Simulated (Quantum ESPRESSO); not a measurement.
```
NaTaO3
1.0
    3.86274    -3.90385     0.00000
    3.86274     3.90385     0.00000
    0.00000     0.00000     7.82031
Na Ta O
4 4 12
Direct
  0.98815   0.01185   0.25000
  0.01185   0.98815   0.75000
  0.49756   0.50244   0.25000
  0.50244   0.49756   0.75000
  0.50000   0.00000   0.50000
  0.50000   0.00000   0.00000
  0.00000   0.50000   0.50000
  0.00000   0.50000   0.00000
  0.96486   0.45192   0.25000
  0.03514   0.54808   0.75000
  0.45192   0.96486   0.75000
  0.54808   0.03514   0.25000
  0.20844   0.79156   0.04037
  0.79156   0.20844   0.95963
  0.79156   0.20844   0.54037
  0.20844   0.79156   0.45963
  0.29348   0.29348   0.50000
  0.70652   0.70652   0.50000
  0.70652   0.70652   0.00000
  0.29348   0.29348   0.00000
```
The geometry is a computed Materials Project entry, not a measured one. It is NaTaO3 in Cmcm; whether this form has been observed was not checked. Stability against distortions was not tested. The run has no spin polarisation.

A lattice sum over point charges, one formal value an element (Na +1, Ta +5, O -2), with no Sternheimer factor, costs far less than a self-consistent run. Taken along the main axis of each site's self-consistent tensor, it gives:

| site | V along that axis, point charges (a.u.) |
|---|---|
| Na1 (atoms 1, 2) | -0.021 |
| Na2 (atoms 3, 4) | 0.011 |
| Ta (atoms 5, 6, 7, 8) | 0.001 |
| O1 (atoms 9, 10, 11, 12) | 0.283 |
| O2 (atoms 13, 14, 15, 16) | 0.273 |
| O3 (atoms 17, 18, 19, 20) | 0.284 |

Q: How do the values of PBE PAW (JTH datasets; density from pw.x of a modified build of Quantum ESPRESSO, gradients reconstructed from it by a script) compare?

A: 
```json
[
 {"site": "Na1", "Vzz, PAW (a.u.)": "-0.106", "PAW over point charges": "5.0"},
 {"site": "Na2", "Vzz, PAW (a.u.)": "0.054", "PAW over point charges": "5.0"},
 {"site": "Ta", "Vzz, PAW (a.u.)": "0.080", "PAW over point charges": "–"},
 {"site": "O1", "Vzz, PAW (a.u.)": "0.142", "PAW over point charges": "0.5"},
 {"site": "O2", "Vzz, PAW (a.u.)": "0.142", "PAW over point charges": "0.5"},
 {"site": "O3", "Vzz, PAW (a.u.)": "0.133", "PAW over point charges": "0.5"}
]
```
  Cores are frozen. Against all-electron runs on small test molecules, this scheme's |Vzz| missed by −2 to +6 % on O. Na, Ta had no test against all-electron runs. Spin–orbit coupling is left out, a limit on Ta.
